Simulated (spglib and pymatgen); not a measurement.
## LaMg2Ni in Cmcm

Space group Cmcm (No. 63); a = 4.220 Å, b = 10.146 Å, c = 8.296 Å, α = β = γ = 90.00°

```tsv
atom	site	symmetry	x	y	z
La	4c	m2m	0.0000	0.5589	0.2500
Mg	8f	m..	0.0000	0.1555	0.5552
Ni	4c	m2m	0.0000	0.2779	0.2500
```

In the conventional cell, repeated periodically, the Mg atom at (0.0000, 0.1555, 0.5552) of the first cell is replaced by Sc; no atom relaxes.

Task: Give the symmetry of the changed crystal and its independent sites.

Result: Monoclinic, point group m (order 2, from 8), Pearson symbol mP16. (No energy is implied.) Sites in one of the equivalent settings:

Space group Pm (No. 6); a = 8.296 Å, b = 4.220 Å, c = 10.146 Å, α = β = γ = 90.00°

| atom | site | symmetry | x | y | z |
|---|---|---|---|---|---|
| La | 1b | m | 0.7500 | 0.5000 | 0.9411 |
| La | 1a | m | 0.2500 | 0.0000 | 0.5589 |
| Sc | 1a | m | 0.4448 | 0.0000 | 0.8445 |
| Mg | 1b | m | 0.5552 | 0.5000 | 0.6555 |
| Mg | 1b | m | 0.9448 | 0.5000 | 0.6555 |
| Mg | 1a | m | 0.0552 | 0.0000 | 0.8445 |
| Ni | 1b | m | 0.2500 | 0.5000 | 0.7779 |
| Ni | 1a | m | 0.7500 | 0.0000 | 0.7221 |
| La | 1a | m | 0.7500 | 0.0000 | 0.4411 |
| La | 1b | m | 0.2500 | 0.5000 | 0.0589 |
| Mg | 1b | m | 0.4448 | 0.5000 | 0.3445 |
| Mg | 1a | m | 0.5552 | 0.0000 | 0.1555 |
| Mg | 1a | m | 0.9448 | 0.0000 | 0.1555 |
| Mg | 1b | m | 0.0552 | 0.5000 | 0.3445 |
| Ni | 1a | m | 0.2500 | 0.0000 | 0.2779 |
| Ni | 1b | m | 0.7500 | 0.5000 | 0.2221 |

Coordinates from mp-11200 of the Materials Project (computed, not measured). By spglib and pymatgen, symprec 0.01 Å.
